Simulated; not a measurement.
A run for the program: R-B3LYP/def2-TZVPPD on C3H8O (SMILES CC(C)O) with ghost functions, monomers drawn apart or pushed together. Files ending in .json are basis or fitting sets from the Basis Set Exchange.

Input for the program:
```yaml
crystal:
  periodic: [false, false, false]
  atoms:
    - {symbol: C, position_ang: [1.37389426, -1.09404968, 5.39625882]}
    - {symbol: C, position_ang: [0.46571255, 0.07829319, 5.73458470]}
    - {symbol: C, position_ang: [1.03632668, 1.41130656, 5.29055834]}
    - {symbol: O, position_ang: [-0.81333165, -0.05826819, 5.07640049]}
    - {symbol: H, position_ang: [2.33626758, -0.99073868, 5.90139411]}
    - {symbol: H, position_ang: [1.54620341, -1.14097286, 4.31981886]}
    - {symbol: H, position_ang: [0.93082240, -2.04001480, 5.71841068]}
    - {symbol: H, position_ang: [0.28866576, 0.10479376, 6.81656808]}
    - {symbol: H, position_ang: [0.34431463, 2.22045083, 5.52577813]}
    - {symbol: H, position_ang: [1.21555784, 1.40398695, 4.21416711]}
    - {symbol: H, position_ang: [1.98186266, 1.60513672, 5.79870824]}
    - {symbol: H, position_ang: [-1.20192832, -0.90306187, 5.33031529]}
basis:
  gaussian:
    orbitals: def2-TZVPPD.json
    ghost_atoms:
      - {symbol: O, position_ang: [-0.50999344, -0.24998942, 0.81977079]}
      - {symbol: H, position_ang: [-0.89635129, 0.48937373, 0.34103602]}
      - {symbol: H, position_ang: [-0.84043481, -0.16947427, 1.73175371]}
hamiltonian:
  xc: {name: B3LYP}
scf: {lower_state_search: off}
```

It printed:

```
WARN dft: RAYON_NUM_THREADS=1 ignored (pool sized by the plan → 1); use --threads N
Functional definition: B3LYP
these checks for a lower state are left out or cut short: stability, starts, cluster_reference, orbital_swaps, neighbouring_geometries, increment
integrals: 0.31 GiB planned
1464 factors; their error is unknown
mean field: 1.83 GiB planned
mean field evaluation 1: about -5279.4861 eV, gradient 7.5e1 eV
mean field evaluation 2: about -5266.7383 eV, gradient 1.1e2 eV
mean field evaluation 4: about -5291.1713 eV, gradient 6.3e0 eV
mean field evaluation 8: about -5291.2146 eV, gradient 7.2e-1 eV
mean field evaluation 16: about -5291.2153 eV, gradient 2.4e-5 eV
mean field -5291.21528326 eV, -194.4485751451 hartree, gradient 5.8e-6 eV, S^2 0.000000; 0 other end points of the search recorded, 0 dependent functions left out
reference -5291.21557662 eV, -194.4485859261 hartree; 17, 17 occupied and 344, 344 virtual orbitals, 1464 factors
Total energy: -5291.21557662 eV, -194.4485859261 hartree
Checks for a lower state left out: stability, starts, cluster_reference, orbital_swaps, neighbouring_geometries, increment
```

The calculation finished and met its thresholds.

Cost: very roughly 10 core-seconds.
